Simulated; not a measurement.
Zr(OH)4 (H4O4Zr), SMILES [OH][Zr]([OH])([OH])[OH], multiplicity 1.

Coordinates come from a PBE0-D3(BJ)/def2-SVP optimisation. The spin state was assumed, not searched. The isomer is the one that the SMILES or the coordinates give; other isomers of the formula were not compared. The def2 effective core potentials stand for the cores of Zr; spin–orbit coupling is left out. One conformer was computed; it need not be the lowest.

Two levels are set side by side: PBE/def2-TZVPD and PBE0/def2-TZVPD. Energy differences of separate SCF runs at the same geometry; the states with an electron removed or added have multiplicity 2 and 2. Differences are taken from unrounded values.

```tsv
quantity	PBE0
vertical ionisation energy (eV)	10.50
vertical singlet–triplet gap (eV)	7.13
```

Q: What does PBE give, and how far is it from PBE0? (The exact figures need the calculation; the answer reports its results.)

A: 
```
quantity                            PBE  PBE minus PBE0
---------------------------------  ----  --------------
vertical ionisation energy (eV)    9.80           -0.69
vertical singlet–triplet gap (eV)  6.29           -0.84
```
